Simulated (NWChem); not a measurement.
CH₇BOSi; SMILES CB(O)[SiH3]

```xyz
11

B      0.0886    -0.5437    -0.0019
C     -1.1879    -1.4769     0.0000
H     -1.8363    -1.2518     0.8582
H     -0.9596    -2.5529     0.0276
H     -1.8032    -1.2901    -0.8913
O      1.3527    -1.0508    -0.0004
H      1.3590    -2.0234     0.0063
Si    -0.0420     1.4975    -0.0006
H      1.2776     2.1763    -0.1356
H     -0.6703     1.9818     1.2664
H     -0.9171     1.9816    -1.1109
```
Atoms are numbered in this order, from 1.

Results from NWChem. Geometry: optimised at B3LYP/6-31G* (spherical d). Vertical excitations in the gas phase; the lowest state need not have the same character in each row.

Question: Order these by “lowest excitation, singlet (eV)”, lowest first: Hartree-Fock/def2-SVP, CIS; PBE/def2-SVP, TDA; B3LYP/def2-SVP, TDA.

Answer: PBE/def2-SVP, TDA (5.36), B3LYP/def2-SVP, TDA (5.63), Hartree-Fock/def2-SVP, CIS (6.40)
